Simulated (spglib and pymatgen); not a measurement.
## SrLa2Al2O7: one structure

```cif
data_Al4La4O14Sr2
_chemical_formula_sum 'Sr2 La4 Al4 O14'
_space_group_name_H-M_alt 'I4/mmm'
_space_group_IT_number 139
_space_group_name_Hall '-I 4 2'
_cell_length_a 3.78348
_cell_length_b 3.78348
_cell_length_c 20.66781
_cell_angle_alpha 90.000
_cell_angle_beta 90.000
_cell_angle_gamma 90.000
loop_
_atom_site_label
_atom_site_type_symbol
_atom_site_symmetry_multiplicity
_atom_site_Wyckoff_symbol
_atom_site_fract_x
_atom_site_fract_y
_atom_site_fract_z
_atom_site_occupancy
Sr1 Sr 2 b 0.00000 0.00000 0.50000 1
La1 La 4 e 0.00000 0.00000 0.31954 1
Al1 Al 4 e 0.00000 0.00000 0.08989 1
O1 O 8 g 0.00000 0.50000 0.09966 1
O2 O 4 e 0.00000 0.00000 0.20150 1
O3 O 2 a 0.00000 0.00000 0.00000 1
```

Q: With the formal charges Sr +2, La +3, Al +3, O -2, give the electrostatic site potentials and the Ewald energy per formula unit.

A: Ewald energy -373.92 eV per SrLa2Al2O7 (-36077 kJ/mol). Potentials: Sr (2b) -21.79 V, La (4e) -27.11 V, Al (4e) -38.78 V, O (8g) 22.39 V, O (4e) 21.93 V, O (2a) 21.03 V (zero of potential: the cell average). This is the point-charge term alone, without repulsion, polarisation or covalency.

Coordinates from mp-1218238 of the Materials Project (computed, not measured). By spglib and pymatgen, symprec 0.01 Å.
